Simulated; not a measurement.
Bond stretch in GeC, lowest triplet found (which spin is the ground state isn't settled by this scan).

Methods: ROCCSD(T) = CCSD(T) on ROHF/cc-pVDZ, cores with 3d frozen run with an electronic-structure code; UCCSD(T) = CCSD(T) on UHF/cc-pVDZ, cores with 3d frozen run with an electronic-structure code; NEVPT2 = unnamed code with SC NEVPT2 on CASSCF(8,8)/cc-pVDZ, cores with 3d frozen; UKS-BLYP = unrestricted BLYP/cc-pVDZ; NEVPT4(SD) = FIC NEVPT4(SD) on CASSCF(8,8)/cc-pVDZ, cores with 3d frozen; UKS-PBE = unrestricted PBE/cc-pVDZ run with an electronic-structure code; MRCISD+Q = FIC MRCISD+Q on CASSCF(8,8)/cc-pVDZ, cores with 3d frozen; UCCSDT(Q) = CCSDT(Q) on UHF/cc-pVDZ, cores with 3d frozen; FCI = full CI/cc-pVDZ, cores with 3d frozen run with an electronic-structure code.

Cost and accuracy over the 12 points of the scan, with FCI as yardstick. Costs are rough ratios of core time on shared cores, each with its mean field (Kohn-Sham runs search longer for lower solutions than correlated ones do); the miss is the largest error against full CI of the curve after the mean shift, in kJ/mol.

Q: Which of them comes closest to FCI within 4 times the cost of the cheapest?

A: NEVPT4(SD), 0.5 kJ/mol off at most.

| level | relative cost | largest error |
|---|---|---|
| ROCCSD(T) | 1 | 33.3 |
| UCCSD(T) | 2 | 7.7 |
| NEVPT2 | 2 | 2.1 |
| UKS-BLYP | 2 | 26.8 |
| NEVPT4(SD) | 2 | 0.5 |
| UKS-PBE | 2 | 37.8 |
| MRCISD+Q | 3 | 0.6 |
| UCCSDT(Q) | 8 | 0.3 |

Costs within a factor of two of each other count as equal.

The scan ran from 1.40 to 6.64 Å; beyond the distances shown full CI changes its symmetry label. The T1 diagnostic of CCSD on the restricted reference of ROCCSD(T) exceeds 0.045 at 1.40 to 1.80, 2.04 to 2.34 Å. At the minimum ROCCSD(T) lies far from FCI: another state is possible. The unrestricted determinant behind UCCSD(T), UCCSDT(Q) is spin-contaminated at 1.54 to 2.34 Å (<S²> up to 2.9, against 2.00 for a pure triplet).
